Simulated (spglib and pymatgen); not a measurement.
Simulated powder pattern, Fe Kα, λ = 1.93735 Å (kinematic, ideal powder, no thermal factors, no anomalous dispersion; the 14 strongest lines at most, above 1 %, up to 2θ = 90°):

```tsv
2θ (°)	I/Imax (%)
27.72	100
29.21	86
29.42	85
37.08	47
38.60	39
40.09	38
43.03	24
43.73	19
44.09	17
51.51	19
53.61	16
54.18	16
62.46	17
62.87	16
```

Question: Pick the candidate that matches the pattern.
A) RbPbF3, Pm-3m (No. 221), a = b = c = 4.8617 Å, α = β = γ = 90.00°
B) TbAgPb, P6₃mc (No. 186), a = b = 4.7777 Å, c = 7.5245 Å, α = β = 90.00°, γ = 120.00°
C) PrAgPb, P6₃mc (No. 186), a = b = 4.8754 Å, c = 7.7972 Å, α = β = 90.00°, γ = 120.00°
D) AgPbF6, P-1 (No. 2), a = 5.1692 Å, b = 5.2071 Å, c = 5.7677 Å, α = 89.12°, β = 65.98°, γ = 61.46°

Answer: D, AgPbF6, P-1 (No. 2), a = 5.1692 Å, b = 5.2071 Å, c = 5.7677 Å, α = 89.12°, β = 65.98°, γ = 61.46°

Other candidates: RbPbF3, DFT-relaxed, Materials Project mp-21043; TbAgPb, DFT-relaxed, Materials Project mp-31447; PrAgPb, DFT-relaxed, Materials Project mp-19712.

Coordinates from mp-1206101 of the Materials Project (computed, not measured). (spglib and pymatgen; tolerance 0.01 Å.)
